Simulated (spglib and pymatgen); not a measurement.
An unreduced description of a crystal follows.

```yaml
crystal:
  lattice:
    - [15.64625, 0.00000, 0.00000]
    - [0.00000, 0.00000, 10.92409]
    - [-7.82313, -4.51668, 7.28273]
  atoms:
    - { symbol: I, position: [0.56704, 0.91816, 0.29462] }
    - { symbol: I, position: [0.86602, 0.00372, 0.67100] }
    - { symbol: I, position: [0.47638, 0.16934, 0.43798] }
    - { symbol: I, position: [0.24951, 0.84710, 0.90593] }
    - { symbol: I, position: [0.39807, 0.39336, 0.58654] }
    - { symbol: I, position: [0.61965, 0.70984, 0.10710] }
    - { symbol: I, position: [0.72275, 0.46322, 0.00188] }
    - { symbol: I, position: [0.94433, 0.77970, 0.52244] }
    - { symbol: I, position: [0.32691, 0.60674, 0.76175] }
    - { symbol: I, position: [0.77536, 0.25490, 0.81436] }
    - { symbol: I, position: [0.01549, 0.56632, 0.34723] }
    - { symbol: I, position: [0.09289, 0.32596, 0.20305] }
    - { symbol: Rh, position: [0.17120, 0.08653, 0.05449] }
    - { symbol: Tb, position: [0.96933, 0.26566, 0.57872] }
    - { symbol: Tb, position: [0.17120, 0.58653, 0.05449] }
    - { symbol: Tb, position: [0.24323, 0.31114, 0.92465] }
    - { symbol: Tb, position: [0.44510, 0.71786, 0.40042] }
    - { symbol: Tb, position: [0.89730, 0.45520, 0.70856] }
    - { symbol: Tb, position: [0.37307, 0.90740, 0.53026] }
    - { symbol: Tb, position: [0.09917, 0.86192, 0.18433] }
```

Question: Reduce this cell to its standard setting and name the space group.

Answer: Trigonal, point group -3, Pearson symbol hR20; the primitive cell holds 20 atoms. Sites, in one of the equivalent choices of origin:

Space group R-3, hexagonal axes (No. 148); a = 15.6463 Å, b = 15.6463 Å, c = 10.9241 Å, α = 90.00°, β = 90.00°, γ = 120.00°

| atom | site | symmetry | x | y | z |
|---|---|---|---|---|---|
| Tb | 3b | -3. | 0.0000 | 0.0000 | 0.5000 |
| Tb | 18f | 1 | 0.1586 | 0.0433 | 0.1380 |
| Rh | 3a | -3. | 0.0000 | 0.0000 | 0.0000 |
| I | 18f | 1 | 0.1278 | 0.1774 | 0.3385 |
| I | 18f | 1 | 0.3158 | 0.2358 | 0.0083 |

The structure is the DFT-relaxed one (GGA, GGA+U or r2SCAN) of Materials Project entry mp-1190279. By spglib and pymatgen, symprec 0.01 Å.
